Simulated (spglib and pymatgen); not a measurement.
## Tm(AlC)3: one structure

```cif
data_C6Al6Tm2
_chemical_formula_sum 'Tm2 Al6 C6'
_space_group_name_H-M_alt 'P63/mmc'
_space_group_IT_number 194
_space_group_name_Hall '-P 6c 2c'
_cell_length_a 3.39558
_cell_length_b 3.39558
_cell_length_c 17.11257
_cell_angle_alpha 90.000
_cell_angle_beta 90.000
_cell_angle_gamma 120.000
loop_
_atom_site_label
_atom_site_type_symbol
_atom_site_symmetry_multiplicity
_atom_site_Wyckoff_symbol
_atom_site_fract_x
_atom_site_fract_y
_atom_site_fract_z
_atom_site_occupancy
Tm1 Tm 2 a 0.00000 0.00000 0.00000 1
Al1 Al 4 f 0.33333 0.66667 0.13307 1
Al2 Al 2 d 0.66667 0.33333 0.25000 1
C1 C 4 f 0.66667 0.33333 0.09153 1
C2 C 2 c 0.33333 0.66667 0.25000 1
```

Q: Which lines does a powder of this crystal give with Ag Kα radiation (λ = 0.560885 Å)?

A: Simulated powder pattern, Ag Kα, λ = 0.560885 Å (kinematic, ideal powder, no thermal factors, no anomalous dispersion; the 30 strongest lines at most, above 1 %, up to 2θ = 30°):

```
2θ (°)  I/Imax (%)          hkl
------  ----------  -----------
3.76            98       (0002)
7.52            25       (0004)
10.94           21   (1 0 -1 0)
11.29          8.1       (0006)
11.58          100   (1 0 -1 2)
13.29           69   (1 0 -1 4)
14.45          5.6   (1 0 -1 5)
15.07           16       (0008)
15.75           47   (1 0 -1 6)
18.66           14   (1 0 -1 8)
18.86          2.1   (0 0 0 10)
19.02           29   (1 1 -2 0)
19.39           14   (1 1 -2 2)
20.47           13   (1 1 -2 4)
21.86           19  (1 0 -1 10)
21.99          3.7   (2 0 -2 0)
22.17          9.4   (1 1 -2 6)
22.32           17   (2 0 -2 2)
22.68          2.3   (0 0 0 12)
23.27           15   (2 0 -2 4)
24.35           23   (1 1 -2 8)
24.78           12   (2 0 -2 6)
25.25          9.5  (1 0 -1 12)
26.76          4.8   (2 0 -2 8)
26.91          4.3  (1 1 -2 10)
28.77          6.5  (1 0 -1 14)
29.13          7.9  (2 0 -2 10)
29.23          3.1   (2 1 -3 0)
29.48           14   (2 1 -3 2)
29.76          6.0  (1 1 -2 12)
```

Structure: Materials Project mp-979041, relaxed with DFT. (spglib and pymatgen; tolerance 0.01 Å.)
